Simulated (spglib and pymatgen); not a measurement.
**Fe7Mo6: one structure**

```cif
data_Fe21Mo18
_chemical_formula_sum 'Fe21 Mo18'
_space_group_name_H-M_alt 'R-3m :H'
_space_group_IT_number 166
_space_group_name_Hall '-R 3 2"'
_cell_length_a 4.76003
_cell_length_b 4.76003
_cell_length_c 25.52339
_cell_angle_alpha 90.000
_cell_angle_beta 90.000
_cell_angle_gamma 120.000
loop_
_atom_site_label
_atom_site_type_symbol
_atom_site_symmetry_multiplicity
_atom_site_Wyckoff_symbol
_atom_site_fract_x
_atom_site_fract_y
_atom_site_fract_z
_atom_site_occupancy
Fe1 Fe 18 h 0.33493 0.16746 0.07594 1
Fe2 Fe 3 a 0.00000 0.00000 0.00000 1
Mo1 Mo 6 c 0.00000 0.00000 0.34655 1
Mo2 Mo 6 c 0.00000 0.00000 0.16589 1
Mo3 Mo 6 c 0.00000 0.00000 0.45070 1
```

Question: List the strongest reflections for Ag Kα radiation (λ = 0.560885 Å).

Answer: Simulated powder pattern, Ag Kα, λ = 0.560885 Å (kinematic, ideal powder, no thermal factors, no anomalous dispersion; the 30 strongest lines at most, above 1 %, up to 2θ = 30°):

```tsv
2θ (°)	d (Å)	I/Imax (%)	hkl
12.76	2.523	7.0	(0 1 -1 8)
13.53	2.380	87	(1 1 -2 0)
14.06	2.292	3.6	(1 1 -2 3)
14.85	2.170	69	(1 0 -1 10)
15.15	2.127	19	(0 0 0 12)
15.52	2.077	100	(1 1 -2 6)
15.69	2.054	40	(0 2 -2 1)
15.84	2.035	8.1	(2 0 -2 2)
15.94	2.022	55	(0 1 -1 11)
16.44	1.961	23	(0 2 -2 4)
16.88	1.911	36	(2 0 -2 5)
17.70	1.823	17	(1 1 -2 9)
17.98	1.794	15	(0 2 -2 7)
18.21	1.773	2.8	(1 0 -1 13)
18.64	1.731	5.7	(2 0 -2 8)
20.14	1.604	2.2	(0 2 -2 10)
23.11	1.400	2.9	(1 2 -3 8)
23.38	1.384	2.4	(1 1 -2 15)
23.55	1.374	18	(3 0 -3 0)
24.35	1.330	31	(2 1 -3 10)
24.77	1.308	24	(0 3 -3 6)+(3 0 -3 6)
25.04	1.294	28	(1 2 -3 11)
25.69	1.262	12	(0 2 -2 16)
26.22	1.237	4.8	(3 0 -3 9)+(0 3 -3 9)
26.60	1.219	4.0	(0 1 -1 20)
26.62	1.218	20	(1 1 -2 18)
26.68	1.215	5.7	(0 0 0 21)
26.72	1.214	11	(2 0 -2 17)
27.26	1.190	37	(2 2 -4 0)
29.96	1.085	6.4	(2 0 -2 20)
```

The structure is the DFT-relaxed one (GGA, GGA+U or r2SCAN) of Materials Project entry mp-569594. By spglib and pymatgen, symprec 0.01 Å.
